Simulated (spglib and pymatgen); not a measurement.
```yaml
crystal:
  lattice:
    - [4.94684, 0.00000, 0.00000]
    - [0.00000, 9.36738, 0.00000]
    - [-1.13686, 0.00000, 5.21310]
  atoms:
    - { symbol: Ho, position: [0.00176, 0.75000, 0.34741] }
    - { symbol: Ho, position: [0.99824, 0.25000, 0.65259] }
    - { symbol: P, position: [0.27906, 0.75000, 0.89308] }
    - { symbol: P, position: [0.72094, 0.25000, 0.10692] }
    - { symbol: P, position: [0.61501, 0.59232, 0.95484] }
    - { symbol: P, position: [0.38499, 0.40768, 0.04516] }
    - { symbol: P, position: [0.38499, 0.09232, 0.04516] }
    - { symbol: P, position: [0.61501, 0.90768, 0.95484] }
    - { symbol: P, position: [0.71257, 0.52864, 0.59655] }
    - { symbol: P, position: [0.28743, 0.47136, 0.40345] }
    - { symbol: P, position: [0.28743, 0.02864, 0.40345] }
    - { symbol: P, position: [0.71257, 0.97136, 0.59655] }
```

Problem. Give the reciprocal lattice vectors (with 2π) and the volume of the Brillouin zone.

Solution. rows in 1/Å:
```
1.2701  0.0000  0.2770
0.0000  0.6708  0.0000
0.0000  0.0000  1.2053
```

Zone volume 1.027 Å⁻³.

Problem. How many irreducible k-points remain of a Γ-centred 10×6×10 mesh, with time reversal?

Solution. 208 of 600.

The structure is the DFT-relaxed one (GGA, GGA+U or r2SCAN) of Materials Project entry mp-9851. (spglib and pymatgen; tolerance 0.01 Å.)
